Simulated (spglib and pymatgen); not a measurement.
## TbGa₆ structure problem

The cell below is in an arbitrary setting: basis, origin, orientation and order of atoms are not standard.

```cif
data_Ga12Tb2
_chemical_formula_sum 'Ga12 Tb2'
_space_group_name_H-M_alt 'P 1'
_space_group_IT_number 1
_cell_length_a 9.57117
_cell_length_b 5.91704
_cell_length_c 8.36796
_cell_angle_alpha 45.000
_cell_angle_beta 115.922
_cell_angle_gamma 128.186
loop_
_space_group_symop_operation_xyz
  'x, y, z'
loop_
_atom_site_label
_atom_site_type_symbol
_atom_site_fract_x
_atom_site_fract_y
_atom_site_fract_z
_atom_site_occupancy
Ga1 Ga 0.12568 0.52981 0.42943 1
Ga2 Ga 0.80384 0.20797 0.92943 1
Ga3 Ga 0.31442 0.84705 0.61518 1
Ga4 Ga 0.31442 0.59005 0.24368 1
Ga5 Ga 0.31442 0.21855 0.11518 1
Ga6 Ga 0.12568 0.52981 0.92943 1
Ga7 Ga 0.61510 0.14773 0.11518 1
Ga8 Ga 0.61510 0.51923 0.24368 1
Ga9 Ga 0.61510 0.51923 0.61518 1
Ga10 Ga 0.61510 0.89073 0.74368 1
Ga11 Ga 0.31442 0.21855 0.74368 1
Ga12 Ga 0.80384 0.20797 0.42943 1
Tb1 Tb 0.96476 0.86889 0.92943 1
Tb2 Tb 0.96476 0.86889 0.42943 1
```

Q: What is the symmetry of this crystal? Give space group, standard cell and sites.

A: Tetragonal, point group 4/mmm, Pearson symbol tP14; the primitive cell holds 14 atoms. Sites, in one of the equivalent choices of origin:

Space group P4/nbm, origin choice 1 (No. 125); a = 5.917 Å, b = 5.917 Å, c = 7.523 Å, α = 90.00°, β = 90.00°, γ = 90.00°

| atom | site | symmetry | x | y | z |
|---|---|---|---|---|---|
| Tb | 2c | -42m | 0.0000 | 0.5000 | 0.0000 |
| Ga | 4g | 4.. | 0.0000 | 0.0000 | 0.1609 |
| Ga | 8m | ..m | 0.1857 | 0.3143 | 0.3497 |

Coordinates from mp-1104458 of the Materials Project (computed, not measured). (spglib and pymatgen; tolerance 0.01 Å.)
